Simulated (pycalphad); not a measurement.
All values are pycalphad results on the COST 507 light-alloy database (1999) (1 atm), not direct measurements. The database dates from 1999; later assessments differ in places, in temperatures and in the compounds included. Amounts are mole fractions of atoms. Kinetics are ignored, which matters at the lower temperatures.

Q: Give the equilibrium state of Cu-0.43Fe (at.%) at 427 °C.

A: FCC_A1, fraction 0.996, with 0.02 Fe at.%; BCC_A2, fraction 0.004, with 99.97 Fe at.%.

FCC_A1 is fcc; BCC_A2 is bcc.
